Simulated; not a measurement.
# A ZnSe well between MgS barriers: predicting the first resolved resonance of holes

How it was computed: unnamed code, plane waves with PAW datasets, PBE. Leads and well are ZnSe (zinc blende 001), and the two barriers 6 planes of MgS (zinc blende 001) each, on a net of side 4.059 Å with joins as laid. T(E) is solved on steps of 12.5 meV at the wavevector of the lead's valence edge. E₁ is the first peak that stands 70 % over the least T within 0.2 eV on each side, counted from the lead's edge (half a step before its first open grid energy); L is the number of planes times their mean spacing in the bulk crystal.

What is known so far:

```
planes in the well  L (Å)  E₁ (eV)  height of the peak
                 6    8.6    0.681                1.00
                 8   11.4    0.531                0.98
                10   14.3    0.431                1.00
                14   20.0    0.306                0.96
                18   25.8    0.231                0.62
```

**Question.** A further well has 12 planes, L = 17.2 Å. Take E₁ = A / (L + δ)², the law of a box with a free offset δ in its width, fit A and δ, and predict E₁.

A: Take u = 1/√E₁: 1.212, 1.372, 1.523, 1.808 and 2.081 eV^−½. The means are L = 16.0 Å and u = 1.599; Σ(ΔL Δu) = 9.59 and Σ(ΔL)² = 190.8, so the slope is 0.0503 and reaches u = 0 at L = −15.8 Å, so δ = 15.8 Å. At L = 17.2 Å, u = 0.0503 × (17.2 + 15.8) = 1.658, and E₁ = 1/u² = 0.364 eV.

**The withheld run.** The run gave E₁ = 0.356 eV, so the prediction misses by +8 meV, about a grid step or less. With A = π²ħ²/2m = 37.6 eV Å² / m, the slope means m = 37.6 × 0.0503² = 0.095 mₑ along the normal. δ stands for the tails in finite walls, phase shifts and any departure from a parabola together.

Caveats: Semilocal functionals make gaps too small, often by an eV or more, which enters masses and offsets. Heights are maxima on the energy grid, and narrower levels, such as those of heavy bands, can be missed. No spin-orbit coupling. Series are chosen for lead steps under 40 meV (30 for wells), a barrier that blocks and a steady trend in the rows shown; the data set holds 516 series of this kind, and not all pass.

Wall times in the study that this comes from, which may hold more runs than are used here (PBE, cutoff 420 eV), all on 8 threads of Arm Neoverse V2, shared host:

| run | formula | atoms | k-mesh | wall time |
| --- | --- | --- | --- | --- |
| cell relaxation | ZnSe | 4 | 6×6×4 | 4.2 s |
| SCF and bands | ZnSe | 4 | 6×6×4 | 4.5 s |
| cell relaxation | MgS | 4 | 6×6×4 | 2.3 s |
| SCF and bands | MgS | 4 | 6×6×4 | 2.8 s |
| SCF and transmission | Mg2Zn3Se3S2 | 30 | 6×6×1 | 65 s |
| SCF, transmission and DOS | Mg2Zn3Se3S2 | 30 | 6×6×1 | 72 s |
| SCF and transmission | Mg3Zn5Se5S3 | 32 | 6×6×1 | 68 s |
| SCF and transmission | Mg6Zn11Se11S6 | 34 | 6×6×1 | 96 s |
| SCF and transmission | MgZn2Se2S | 36 | 6×6×1 | 93 s |
| SCF and transmission | Mg6Zn13Se13S6 | 38 | 6×6×1 | 2 min |
| SCF and transmission | Mg2Zn5Se5S2 | 42 | 6×6×1 | 2.7 min |

[Logs are printed without paths, hosts, clocks, repeated set-up lines and the standing remarks that a program may print on its own settings, such as how far it seeks lower states.]
